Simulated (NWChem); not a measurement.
|  | SMILES | formula | geometry optimised at |
|---|---|---|---|
| A | [CH3][Al]([OH])[F] | CH4AlFO | PBE0/def2-SVP |
| B | [SH][Zn][SH] | ZnH2S2 | PBE0/def2-SVP |
| C | C[S][Cu]<-[OH2] | CH5CuOS | PBE0/def2-SVP |
| D | FC1(F)OC=CO1 | C3H2F2O2 | PBE0/def2-SVP |

### Question
Rank by dipole moment, lowest first, as NWChem gives it at B3LYP/def2-SVP. Flexible species stand in one conformer each, which need not be the lowest.

### Answer
A (0.67 D), B (1.12 D), D (3.00 D), C (7.33 D)
